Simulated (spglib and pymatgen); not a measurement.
```cif
data_Ga2Ge6Ni8
_chemical_formula_sum 'Ga2 Ni8 Ge6'
_space_group_name_H-M_alt 'Cm'
_space_group_IT_number 8
_space_group_name_Hall 'C -2y'
_cell_length_a 11.62890
_cell_length_b 3.81935
_cell_length_c 4.88958
_cell_angle_alpha 90.000
_cell_angle_beta 100.530
_cell_angle_gamma 90.000
loop_
_atom_site_label
_atom_site_type_symbol
_atom_site_symmetry_multiplicity
_atom_site_Wyckoff_symbol
_atom_site_fract_x
_atom_site_fract_y
_atom_site_fract_z
_atom_site_occupancy
Ga1 Ga 2 a 0.42930 0.00000 0.71340 1
Ni1 Ni 2 a 0.00170 0.00000 0.00140 1
Ni2 Ni 2 a 0.20340 0.00000 0.33040 1
Ni3 Ni 2 a 0.29500 0.50000 0.66840 1
Ni4 Ni 2 a 0.00100 0.00000 0.49920 1
Ge1 Ge 2 a 0.06850 0.50000 0.28730 1
Ge2 Ge 2 a 0.18590 0.00000 0.82230 1
Ge3 Ge 2 a 0.31520 0.50000 0.17760 1
```

Task: Describe the stacking of atomic layers parallel to (001) and the surface mesh of an ideal cut.

Result: Surface mesh 3.819 Å × 6.120 Å, angle 108.2°, area 22.21 Å². The stacking repeats (up to a lateral shift) every 4.807 Å. Layers (atoms within 0.1 Å grouped), per mesh:

```
layer  height (Å)  atoms  gap to next (Å)
-----  ----------  -----  ---------------
1            0.00     Ni             0.85
2            0.85     Ge             0.53
3            1.37     Ge             0.21
4            1.58     Ni             0.81
5            2.39     Ni             0.81
6            3.21     Ni             0.22
7            3.42     Ga             0.52
8            3.95     Ge             0.86
```

The structure is the DFT-relaxed one (GGA, GGA+U or r2SCAN) of Materials Project entry mp-1224925. (spglib and pymatgen; tolerance 0.01 Å.)
